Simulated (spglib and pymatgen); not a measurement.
## Be₁₂Co: one structure

```cif
data_Be24Co2
_chemical_formula_sum 'Be24 Co2'
_space_group_name_H-M_alt 'I4/mmm'
_space_group_IT_number 139
_space_group_name_Hall '-I 4 2'
_cell_length_a 7.15739
_cell_length_b 7.15739
_cell_length_c 4.08197
_cell_angle_alpha 90.000
_cell_angle_beta 90.000
_cell_angle_gamma 90.000
loop_
_atom_site_label
_atom_site_type_symbol
_atom_site_symmetry_multiplicity
_atom_site_Wyckoff_symbol
_atom_site_fract_x
_atom_site_fract_y
_atom_site_fract_z
_atom_site_occupancy
Be1 Be 8 f 0.25000 0.25000 0.25000 1
Be2 Be 8 i 0.00000 0.34549 0.00000 1
Be3 Be 8 j 0.00000 0.21282 0.50000 1
Co1 Co 2 a 0.00000 0.00000 0.00000 1
```

Q: Which lines does a powder of this crystal give with Cu Kα1 radiation (λ = 1.54056 Å)?

A: Simulated powder pattern, Cu Kα1, λ = 1.54056 Å (kinematic, ideal powder, no thermal factors, no anomalous dispersion; the 30 strongest lines at most, above 1 %, up to 2θ = 90°):

```
2θ (°)  d (Å)  I/Imax (%)          hkl
------  -----  ----------  -----------
17.51   5.061         100        (110)
24.86   3.579          32        (200)
25.09   3.546          81        (101)
35.44   2.531          19        (220)
35.61   2.519          84        (211)
39.79   2.263          34        (310)
43.92   2.060          43        (301)
44.35   2.041          12        (002)
48.03   1.893          15        (112)
51.00   1.789          24        (400)
51.12   1.785          62        (321)
51.50   1.773          35        (202)
54.34   1.687         8.2        (330)
57.66   1.597         7.4        (411)
61.09   1.516          17        (312)
66.56   1.404         7.8        (510)
69.53   1.351          16  (431)+(501)
69.85   1.345         5.3        (402)
70.37   1.337         3.8        (103)
72.65   1.300         6.4        (332)
75.00   1.265         4.1        (440)
75.11   1.264         7.1        (521)
75.41   1.259          11        (422)
75.92   1.252         7.7        (213)
77.74   1.227         6.1        (530)
81.34   1.182         6.3        (303)
83.52   1.157         7.9        (512)
85.79   1.132         5.3        (620)
85.89   1.131         6.8        (611)
86.68   1.122          13        (323)
```

The structure is the DFT-relaxed one (GGA, GGA+U or r2SCAN) of Materials Project entry mp-1104193. Analysis: spglib and pymatgen, 0.01 Å.
